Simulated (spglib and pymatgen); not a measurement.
Space group P4/mmm (No. 123); a = 3.9835 Å, b = 3.9835 Å, c = 7.6111 Å, α = 90.00°, β = 90.00°, γ = 90.00°

```csv
atom,site,symmetry,x,y,z
Ba,1a,4/mmm,0.0000,0.0000,0.0000
Y,1b,4/mmm,0.0000,0.0000,0.5000
Fe,2h,4mm,0.5000,0.5000,0.2682
O,4i,2mm.,0.0000,0.5000,0.3136
O,1c,4/mmm,0.5000,0.5000,0.0000
```

Q: What layers does a cut along (001) meet, and what is the surface unit cell?

A: Surface mesh 3.984 Å × 3.984 Å, angle 90.0°, area 15.87 Å². The stacking repeats (up to a lateral shift) every 7.611 Å. Layers (atoms within 0.1 Å grouped), per mesh:

```csv
layer,height (Å),atoms,gap to next (Å)
1,0.00,Ba O,2.04
2,2.04,Fe,0.35
3,2.39,O2,1.42
4,3.81,Y,1.42
5,5.22,O2,0.35
6,5.57,Fe,2.04
```

Structure: Materials Project mp-20946, relaxed with DFT. (spglib and pymatgen; tolerance 0.01 Å.)
